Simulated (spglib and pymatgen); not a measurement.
An unreduced description of a crystal follows.

```
Nd3SbO7
1.0
   -3.99285    -0.68883     5.26035
    3.22052    10.54088    -7.52910
   -2.38131    -6.76694    -2.69364
Nd O Sb
6 14 2
Cartesian
 -1.38065  -1.50036  -0.19376
 -2.03324   1.71737  -2.25070
 -1.50040   5.13397  -0.40557
 -4.87294  -7.11098   0.63953
 -4.26253  -3.34551   1.53966
 -2.57131  -4.88383  -1.54058
  0.98453   6.90164  -7.04309
 -1.12255   3.97303  -2.52291
 -2.47704   0.12400  -4.05505
 -3.43791  -0.03960  -1.29485
 -0.52532   0.63853  -0.87353
 -0.93158   2.26809  -4.60813
 -3.64927  -0.99011   1.27985
 -0.99052  -1.49486  -6.00213
 -2.01484  -2.64473  -2.20789
  0.09274   3.41796  -8.40237
  0.11564   7.84144  -3.93611
 -2.41109   2.87830  -0.13335
 -2.62245   1.92780   2.44135
 -0.91118   4.92354  -5.09761
 -0.96105   0.38661  -5.30513
  0.22961   3.77008  -3.95831
```

Q: Determine the space group and list the independent atoms.

A: Orthorhombic, point group mmm, Pearson symbol oS44; the primitive cell holds 22 atoms. Sites, in one of the equivalent choices of origin:

Space group Cmcm (No. 63); a = 10.9294 Å, b = 7.5434 Å, c = 7.6628 Å, α = 90.00°, β = 90.00°, γ = 90.00°

```tsv
atom	site	symmetry	x	y	z
Nd	4a	2/m..	0.0000	0.0000	0.0000
Nd	8g	..m	0.2269	0.2933	0.2500
Sb	4b	2/m..	0.0000	0.5000	0.0000
O	16h	1	0.3741	0.1859	0.0344
O	8g	..m	0.1318	0.0209	0.2500
O	4c	m2m	0.0000	0.4208	0.2500
```

The structure is the DFT-relaxed one (GGA, GGA+U or r2SCAN) of Materials Project entry mp-754269. Worked out with spglib and pymatgen to 0.01 Å.
